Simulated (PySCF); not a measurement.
Gas-phase reaction: H3SiSiCl3 + CH2 + 3 CHCl → 2 H3SiCCH + 3 Cl2

Computed with PySCF and rigid-rotor harmonic-oscillator thermochemistry at 1 bar. † marks an energy on the PBE0/def2-TZVP geometry and frequencies; other levels use their own. MP2 and CCSD(T) freeze the core. Open shells (unrestricted): CH2 (multiplicity 3); the rest are closed-shell singlets. H3SiSiCl3: computed as isolated molecules; such fragments, hydroxides, amides, oligomers or adducts are transient or little studied in the gas. MP2 isn't extrapolated to the basis-set limit. CCSD(T) isn't extrapolated to the basis-set limit. Warning, large T1 diagnostic: CHCl (CCSD(T)/def2-SVP†).

PBE0/def2-TZVP gives ΔH°(298 K) = -410 kJ.

Question: What do M06-2X/def2-TZVP†, CCSD(T)/def2-SVP†, MP2/def2-SVP† give?

Answer: M06-2X/def2-TZVP†: -431 kJ; CCSD(T)/def2-SVP†: -397 kJ; MP2/def2-SVP†: -450 kJ. For scale, ΔH°(298 K) is -410 kJ at this level, -413 kJ at ωB97M-V/def2-TZVP†, and runs from -772 to -190 kJ over the 19 levels computed († marks an energy on the PBE0/def2-TZVP geometry).
